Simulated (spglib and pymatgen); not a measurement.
Rb2PrCl5 in Pnma

Space group Pnma (No. 62); a = 13.184 Å, b = 8.976 Å, c = 8.243 Å, α = β = γ = 90.00°

```json
[
 {"atom": "Rb", "site": "8d", "symmetry": "1", "x": "0.1709", "y": "0.0061", "z": "0.9422"},
 {"atom": "Pr", "site": "4c", "symmetry": ".m.", "x": "0.0055", "y": "0.2500", "z": "0.4270"},
 {"atom": "Cl", "site": "8d", "symmetry": "1", "x": "0.0725", "y": "0.5427", "z": "0.3359"},
 {"atom": "Cl", "site": "4c", "symmetry": ".m.", "x": "0.1793", "y": "0.2500", "z": "0.6194"},
 {"atom": "Cl", "site": "4c", "symmetry": ".m.", "x": "0.0099", "y": "0.2500", "z": "0.0871"},
 {"atom": "Cl", "site": "4c", "symmetry": ".m.", "x": "0.2995", "y": "0.2500", "z": "0.1556"}
]
```

The cell is strained by -3 % along [111]; perpendicular directions and fractional coordinates are kept.

What space group results, and how do the sites split?

Triclinic, point group -1 (order 2, from 8), Pearson symbol aP32. Geometry alone; nothing is said of energy. Sites in one of the equivalent settings:

Space group P-1 (No. 2); a = 8.191 Å, b = 8.909 Å, c = 12.972 Å, α = 91.27°, β = 91.17°, γ = 90.79°

| atom | site | symmetry | x | y | z |
|---|---|---|---|---|---|
| Rb | 2i | 1 | 0.4422 | 0.5061 | 0.3291 |
| Rb | 2i | 1 | 0.0578 | 0.5061 | 0.8291 |
| Rb | 2i | 1 | 0.9422 | 0.0061 | 0.1709 |
| Rb | 2i | 1 | 0.5578 | 0.0061 | 0.6709 |
| Pr | 2i | 1 | 0.0730 | 0.2500 | 0.5055 |
| Pr | 2i | 1 | 0.4270 | 0.2500 | 0.0055 |
| Cl | 2i | 1 | 0.3359 | 0.9573 | 0.0725 |
| Cl | 2i | 1 | 0.8359 | 0.0427 | 0.4275 |
| Cl | 2i | 1 | 0.1641 | 0.5427 | 0.5725 |
| Cl | 2i | 1 | 0.3359 | 0.5427 | 0.0725 |
| Cl | 2i | 1 | 0.6194 | 0.2500 | 0.1793 |
| Cl | 2i | 1 | 0.1194 | 0.7500 | 0.3207 |
| Cl | 2i | 1 | 0.0871 | 0.2500 | 0.0099 |
| Cl | 2i | 1 | 0.4129 | 0.2500 | 0.5099 |
| Cl | 2i | 1 | 0.3444 | 0.2500 | 0.7995 |
| Cl | 2i | 1 | 0.1556 | 0.2500 | 0.2995 |

Coordinates from mp-28275 of the Materials Project (computed, not measured). By spglib and pymatgen, symprec 0.01 Å.
